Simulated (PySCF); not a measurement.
Gas-phase reaction: CH2FCF3 + 6 CH3 ⇌ 4 F + 2 C4H10 (isobutane)

Energies from PySCF (xtb for GFN2), thermal terms from the rigid-rotor harmonic-oscillator model, ideal gas at 1 bar. † marks an energy on the PBE0/def2-TZVP geometry and frequencies; other levels use their own. Open shells (unrestricted): CH3 (multiplicity 2), F (multiplicity 2, electronic degeneracy 6); the rest are closed-shell singlets. GFN2 has no spin-polarisation term. Spin-orbit splitting is ignored; it lowers the true energy and changes the entropy of F. B3LYP is the form with VWN-RPA correlation. The harmonic model lacks anharmonicity and excited electronic states, which grow with temperature; levels with a mode under 35 cm⁻¹ are left out. Internal rotation in CH2FCF3, C4H10 (isobutane) is treated as a harmonic vibration of one conformer, which makes the entropy rough.

```json
[
 {"level": "B3LYP/def2-TZVP†", "ΔE electronic, kJ": "79", "ΔH°(298 K), kJ": "160", "ΔS°(298 K), J/K": "-256", "ΔG°(1000 K), kJ": "426"},
 {"level": "BLYP/def2-TZVP†", "ΔE electronic, kJ": "146", "ΔH°(298 K), kJ": "227", "ΔS°(298 K), J/K": "-256", "ΔG°(1000 K), kJ": "492"},
 {"level": "GFN2-xTB", "ΔE electronic, kJ": "-541", "ΔH°(298 K), kJ": "-448", "ΔS°(298 K), J/K": "-262", "ΔG°(1000 K), kJ": "-172"},
 {"level": "HF/def2-TZVP†", "ΔE electronic, kJ": "-63", "ΔH°(298 K), kJ": "19", "ΔS°(298 K), J/K": "-256", "ΔG°(1000 K), kJ": "284"},
 {"level": "M06-2X/def2-TZVP†", "ΔE electronic, kJ": "5", "ΔH°(298 K), kJ": "86", "ΔS°(298 K), J/K": "-256", "ΔG°(1000 K), kJ": "352"},
 {"level": "PBE/def2-SVP", "ΔE electronic, kJ": "95", "ΔH°(298 K), kJ": "175", "ΔS°(298 K), J/K": "-263", "ΔG°(1000 K), kJ": "448"},
 {"level": "PBE0/def2-SVP†", "ΔE electronic, kJ": "3", "ΔH°(298 K), kJ": "84", "ΔS°(298 K), J/K": "-256", "ΔG°(1000 K), kJ": "350"},
 {"level": "PBE0/def2-TZVP", "ΔE electronic, kJ": "17", "ΔH°(298 K), kJ": "99", "ΔS°(298 K), J/K": "-256", "ΔG°(1000 K), kJ": "364"},
 {"level": "ωB97M-V/def2-TZVP†", "ΔE electronic, kJ": "-2", "ΔH°(298 K), kJ": "79", "ΔS°(298 K), J/K": "-256", "ΔG°(1000 K), kJ": "344"}
]
```
ΔH° is lowest at GFN2-xTB and highest at BLYP/def2-TZVP†. No reference value is set beside these.
